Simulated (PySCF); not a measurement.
Ligand exchange on a metal centre used in film growth or etching (Zr OH-H). Gas-phase values, no solvent. One relaxed conformer stands for each flexible species; it need not be the lowest.

These are B3LYP-D3(BJ)/def2-TZVP // PBE-D3(BJ)/def2-SVP run with PySCF values and carry that method's errors. All candidates: neutral, multiplicity 1. B3LYP has the VWN-RPA correlation part, as in Gaussian. 

```json
{
 "LUMO": "-0.42 eV",
 "HOMO": "-7.39 eV",
 "HOMO–LUMO gap": "6.97 eV"
}
```

**Question.** Say which member has these values.
A. [Zr(OH)2(H)2]
B. [Zr(OH)4]
C. [Zr(OH)3(H)]
D. [Zr(OH)(H)3]

**Answer.** C, [Zr(OH)3(H)]. The others give [Zr(OH)2(H)2]: -1.67 eV, -7.47 eV, 5.80 eV; [Zr(OH)(H)3]: -2.08 eV, -7.85 eV, 5.77 eV; [Zr(OH)4]: -0.29 eV, -8.17 eV, 7.89 eV
